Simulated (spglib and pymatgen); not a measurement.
In2Te3 structure problem

```cif
data_In4Te6
_chemical_formula_sum 'In4 Te6'
_space_group_name_H-M_alt 'Imm2'
_space_group_IT_number 44
_space_group_name_Hall 'I 2 -2'
_cell_length_a 4.47418
_cell_length_b 13.41357
_cell_length_c 6.44872
_cell_angle_alpha 90.000
_cell_angle_beta 90.000
_cell_angle_gamma 90.000
loop_
_atom_site_label
_atom_site_type_symbol
_atom_site_symmetry_multiplicity
_atom_site_Wyckoff_symbol
_atom_site_fract_x
_atom_site_fract_y
_atom_site_fract_z
_atom_site_occupancy
In1 In 4 d 0.00000 0.16131 0.24005 1
Te1 Te 4 d 0.00000 0.34755 0.02343 1
Te2 Te 2 a 0.00000 0.00000 0.97318 1
```

**Question.** Which lines does a powder of this crystal give with Cu Kα radiation (λ = 1.54184 Å)?

**Answer.** Simulated powder pattern, Cu Kα, λ = 1.54184 Å (kinematic, ideal powder, no thermal factors, no anomalous dispersion; the 30 strongest lines at most, above 1 %, up to 2θ = 90°):

```csv
2θ (°),d (Å),I/Imax (%),hkl
15.24,5.812,9.7,(011)
20.93,4.244,7.6,(110)
24.21,3.676,100,(101)
24.22,3.674,80,(031)
26.58,3.353,8.5,(040)
27.67,3.224,13,(121)
28.22,3.163,5.4,(130)
30.77,2.906,6.7,(022)
34.95,2.567,9.2,(112)
36.26,2.477,14,(141)
39.93,2.258,85,(132)
40.32,2.237,23,(200)
40.34,2.236,20,(060)
42.60,2.122,6.4,(013)
46.89,1.938,9.3,(103)
46.90,1.937,17,(033)
47.59,1.911,25,(231)
47.61,1.910,27,(161)
57.13,1.612,6.1,(004)
58.35,1.581,13,(260)
59.83,1.546,5.7,(172)
63.53,1.464,13,(233)
63.54,1.464,6.6,(163)
64.09,1.453,8.3,(301)+(044)
72.23,1.308,6.0,(204)
72.25,1.308,5.3,(064)
73.03,1.296,14,(332)
73.07,1.295,11,(192)
78.51,1.218,6.1,(361)
86.14,1.129,6.7,(264)
```

Structure: Materials Project mp-1223866, relaxed with DFT. By spglib and pymatgen, symprec 0.01 Å.
